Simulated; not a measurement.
Subject: the energy of the free Ni(111) sheet (cell A) over Ni (fcc, Fm-3m). Reaction: 2 Ni (fcc) → cell A. The sign is products less reactants. The value is per atom of the right-hand side.

Cell A: a sheet of composition Ni2 laid out as a (111) plane of Ni (fcc, Fm-3m), 2 atoms, hexagonal cell of 2.49 Å (5.4 Å²), symmetry P-3m1 within 0.02 Å, 2.0 Å thick under 16 Å of vacuum, in-plane vectors held at the crystal's; planes from bottom to top: Ni × 2; all atoms within 0.5 Å of the crystal's sites, in a cell too small to show a reconstruction; a model cell; spin state with PBE: parallel moments, net moment 1.4 μB a cell, k-point mesh 21×21×1.
```
Ni
1.0
    2.48971     0.00000     0.00000
    1.24485     2.15615     0.00000
    0.00000     0.00000    18.03284
Ni
2
Direct
  0.66667   0.66667   0.44516
  0.00000   0.00000   0.55484
```

Reference: Ni (fcc, Fm-3m), 1 atom in the cell; spin state with PBE: net moment 0.6 μB a cell, k-point mesh 30×30×30 on the run's own vectors. Conventional cell: a = b = c = 3.521 Å, α = β = γ = 90.00°.

Plane-wave PAW calculations with the program, its PAW set soft_1, cutoff 420 eV, 500 eV for r2SCAN. The structures are at rest with PBE, within the held lattices; other levels are single points on them. Neutral cells; Fermi-Dirac smearing of at most 0.10 eV in the solids, energies taken to zero width. The lattices are those relaxed with PBE or held as stated, so at other levels the solids can be strained, which adds to the spread. A dispersion term (D3(BJ), or D4 for r2SCAN) was computed beside these levels and is taken off wherever the name lacks it. Static lattices, no vibrational contributions. Spin states are those reached from the starting moments, not proven ground states. The state moves with the level: A has a net moment of 1.7 μB with r2SCAN and 1.4 μB with PBE. Cell A has symmetry P-3m1 within 0.02 Å and got no random move, so less symmetric positions, which may lie lower, weren't tried.

Question: Estimate the value that r2SCAN returns for this input.

Answer: 717 meV/atom, for 2 Ni (fcc) → cell A.

Question: List the value at the remaining levels and say how far they part.

Answer: 
```
Method  value (meV/atom)  less r2SCAN
------  ----------------  -----------
PBE                  643          -74
```

The levels shown span 74 meV/atom, from PBE (643) to r2SCAN (717).
